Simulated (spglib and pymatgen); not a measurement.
Space group P2₁/c (No. 14); a = 7.0736 Å, b = 4.4073 Å, c = 9.2888 Å, α = 90.00°, β = 129.93°, γ = 90.00°

```tsv
atom	site	symmetry	x	y	z
Al	4e	1	0.3591	0.0269	0.0643
Si	4e	1	0.0936	0.4770	0.1805
H	4e	1	0.6383	0.4663	0.1873
O	4e	1	0.1075	0.7044	0.3469
O	4e	1	0.1256	0.3094	0.0204
O	4e	1	0.3620	0.3051	0.3756
O	4e	1	0.6301	0.2966	0.2579
```

Question: Which reflections appear in the electron diffraction pattern down [110]?

Answer: one of each Friedel pair, out to 0.80 1/Å (kinematic intensities, thin crystal, no double diffraction; above 0.5 % of the strongest):

| hkl | g (1/Å) | d (Å) | I (%) |
|---|---|---|---|
| 1 -1 -1 | 0.268 | 3.728 | 100 |
| 002 | 0.281 | 3.562 | 4.2 |
| 1 -1 0 | 0.292 | 3.421 | 2.9 |
| 1 -1 1 | 0.372 | 2.688 | 23 |
| 1 -1 -3 | 0.404 | 2.476 | 22 |
| 1 -1 2 | 0.480 | 2.082 | 80 |
| 2 -2 -2 | 0.536 | 1.864 | 0.7 |
| 2 -2 -1 | 0.543 | 1.841 | 27 |
| 2 -2 -3 | 0.566 | 1.768 | 1.6 |
| 2 -2 -4 | 0.626 | 1.598 | 68 |
| 1 -1 -5 | 0.642 | 1.558 | 5.7 |
| 2 -2 1 | 0.654 | 1.529 | 17 |
| 1 -1 4 | 0.731 | 1.369 | 3.2 |
| 2 -2 2 | 0.744 | 1.344 | 1.1 |
| 1 -1 -6 | 0.772 | 1.296 | 2.5 |
| 3 -3 -3 | 0.805 | 1.243 | 9.6 |

Structure: Materials Project mp-643829, relaxed with DFT. (spglib and pymatgen; tolerance 0.01 Å.)
